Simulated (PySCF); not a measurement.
Gas-phase reaction: SiCl2F2 + ClF = SiCl3F + F2

Method: PySCF energies (xtb for GFN2) plus ideal-gas RRHO corrections (1 bar). † marks an energy on the PBE0/def2-TZVP geometry and frequencies; other levels use their own. CCSD(T) freezes the core. 6-31G* has spherical d functions here. All species are closed-shell singlets. B3LYP is the form with VWN-RPA correlation. CCSD(T) isn't extrapolated to the basis-set limit; its ΔH°(298 K) is 251.9 kJ in def2-SVP and 286.6 kJ in def2-TZVPP. The harmonic model lacks anharmonicity and excited electronic states, which grow with temperature; levels with a mode under 35 cm⁻¹ are left out.

```json
[
 {"level": "B3LYP/6-31G*", "ΔE electronic, kJ": "272", "ΔH°(298 K), kJ": "271", "ΔS°(298 K), J/K": "-7", "ΔG°(600 K), kJ": "275"},
 {"level": "B3LYP/def2-TZVP†", "ΔE electronic, kJ": "295", "ΔH°(298 K), kJ": "294", "ΔS°(298 K), J/K": "-7", "ΔG°(600 K), kJ": "298"},
 {"level": "BLYP/def2-TZVP†", "ΔE electronic, kJ": "284", "ΔH°(298 K), kJ": "283", "ΔS°(298 K), J/K": "-7", "ΔG°(600 K), kJ": "287"},
 {"level": "CCSD(T)/def2-SVP†", "ΔE electronic, kJ": "253", "ΔH°(298 K), kJ": "252", "ΔS°(298 K), J/K": "-7", "ΔG°(600 K), kJ": "256"},
 {"level": "GFN2-xTB", "ΔE electronic, kJ": "265", "ΔH°(298 K), kJ": "263", "ΔS°(298 K), J/K": "-7", "ΔG°(600 K), kJ": "267"},
 {"level": "HF/def2-TZVP†", "ΔE electronic, kJ": "328", "ΔH°(298 K), kJ": "328", "ΔS°(298 K), J/K": "-7", "ΔG°(600 K), kJ": "332"},
 {"level": "PBE0/def2-SVP†", "ΔE electronic, kJ": "248", "ΔH°(298 K), kJ": "247", "ΔS°(298 K), J/K": "-7", "ΔG°(600 K), kJ": "251"},
 {"level": "LDA/def2-TZVP†", "ΔE electronic, kJ": "287", "ΔH°(298 K), kJ": "286", "ΔS°(298 K), J/K": "-7", "ΔG°(600 K), kJ": "290"},
 {"level": "ωB97M-V/def2-TZVP†", "ΔE electronic, kJ": "290", "ΔH°(298 K), kJ": "289", "ΔS°(298 K), J/K": "-7", "ΔG°(600 K), kJ": "293"},
 {"level": "ωB97X-V/def2-TZVP†", "ΔE electronic, kJ": "286", "ΔH°(298 K), kJ": "285", "ΔS°(298 K), J/K": "-7", "ΔG°(600 K), kJ": "289"}
]
```
ΔH° is lowest at PBE0/def2-SVP† and highest at HF/def2-TZVP†. No reference value is set beside these.
